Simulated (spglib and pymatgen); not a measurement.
**Ge(BrF5)2 structure problem**

This cell was written in a non-standard basis with a shifted origin.

```yaml
crystal:
  lattice:
    - [0.84585, 11.33593, 6.91712]
    - [5.93996, 0.62786, -1.75532]
    - [-0.47687, -8.75571, -11.19076]
  atoms:
    - { symbol: Br, position: [0.13026, 0.89626, 0.45066] }
    - { symbol: Br, position: [0.71316, 0.22582, 0.76168] }
    - { symbol: Br, position: [0.40214, 0.39626, 0.95066] }
    - { symbol: Br, position: [0.44128, 0.72582, 0.26168] }
    - { symbol: F, position: [0.67180, 0.33559, 0.32044] }
    - { symbol: F, position: [0.70278, 0.40857, 0.97078] }
    - { symbol: F, position: [0.65636, 0.65356, 0.55802] }
    - { symbol: F, position: [0.14064, 0.71351, 0.24156] }
    - { symbol: F, position: [0.24326, 0.28649, 0.39190] }
    - { symbol: F, position: [0.67509, 0.98763, 0.68223] }
    - { symbol: F, position: [0.79090, 0.52088, 0.87469] }
    - { symbol: F, position: [0.60016, 0.83559, 0.82044] }
    - { symbol: F, position: [0.97356, 0.21351, 0.74156] }
    - { symbol: F, position: [0.86986, 0.90857, 0.47078] }
    - { symbol: F, position: [0.09076, 0.15356, 0.05802] }
    - { symbol: F, position: [0.58956, 0.02088, 0.37469] }
    - { symbol: F, position: [0.52297, 0.63445, 0.03011] }
    - { symbol: F, position: [0.16833, 0.13445, 0.53011] }
    - { symbol: F, position: [0.25386, 0.10120, 0.83765] }
    - { symbol: F, position: [0.18706, 0.46852, 0.65432] }
    - { symbol: F, position: [0.32045, 0.48763, 0.18223] }
    - { symbol: F, position: [0.17162, 0.78649, 0.89190] }
    - { symbol: F, position: [0.05252, 0.60120, 0.33765] }
    - { symbol: F, position: [0.75266, 0.96852, 0.15432] }
    - { symbol: Ge, position: [0.92171, 0.06104, 0.60617] }
    - { symbol: Ge, position: [0.92171, 0.56104, 0.10617] }
```

**Question.** What is the symmetry of this crystal? Give space group, standard cell and sites.

**Answer.** Monoclinic, point group 2/m, Pearson symbol mP26; the primitive cell holds 26 atoms. Sites, in one of the equivalent choices of origin:

Space group P2₁/c (No. 14); a = 5.0058 Å, b = 13.3066 Å, c = 6.4179 Å, α = γ = 90.00°, β = 115.33°

```json
[
 {"atom": "Ge", "site": "2a", "symmetry": "-1", "x": "0.0000", "y": "0.0000", "z": "0.0000"},
 {"atom": "Br", "site": "4e", "symmetry": "1", "x": "0.3203", "y": "0.3641", "z": "0.1648"},
 {"atom": "F", "site": "4e", "symmetry": "1", "x": "0.0027", "y": "0.1773", "z": "0.4266"},
 {"atom": "F", "site": "4e", "symmetry": "1", "x": "0.5444", "y": "0.2828", "z": "0.0925"},
 {"atom": "F", "site": "4e", "symmetry": "1", "x": "0.0112", "y": "0.4642", "z": "0.2254"},
 {"atom": "F", "site": "4e", "symmetry": "1", "x": "0.2716", "y": "0.8993", "z": "0.0402"},
 {"atom": "F", "site": "4e", "symmetry": "1", "x": "0.2879", "y": "0.0835", "z": "0.1525"}
]
```

Coordinates from mp-27218 of the Materials Project (computed, not measured). Worked out with spglib and pymatgen to 0.01 Å.
